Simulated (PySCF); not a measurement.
Level of theory: ωB97X-D3(BJ)/def2-TZVP // B3LYP-D3(BJ)/def2-TZVP in PySCF 2.14.0. All species are isolated molecules in the gas phase. One relaxed conformer stands for a flexible species; it need not be the lowest. Delta-SCF ions had no search for a lower state. Excitations are Tamm–Dancoff values on a coarser integration grid. The basis has no diffuse functions, so Rydberg states are missing or too high.

Reference species (SMILES): `CO[SiH2]O` (C–O–Si–O torsion -165°, O–Si–O–H torsion 55°) (neutral, multiplicity 1).

```
Property                                   Value
--------------------------------------  --------
vertical ionisation energy (Delta-SCF)  10.71 eV
S1 oscillator strength                     0.003
S1 excitation (TDA)                      7.88 eV
```

Changed species: `C[SiH](O)O` (O–Si–O–H torsion 118°, O–Si–O–H torsion -51°).

Predict the effect on the vertical ionisation energy (Delta-SCF), S1 oscillator strength and S1 excitation (TDA).

the vertical ionisation energy (Delta-SCF) rises by 0.26 eV, to 10.97 eV; the S1 oscillator strength hardly moves; the S1 excitation (TDA) rises by 0.33 eV, to 8.21 eV.
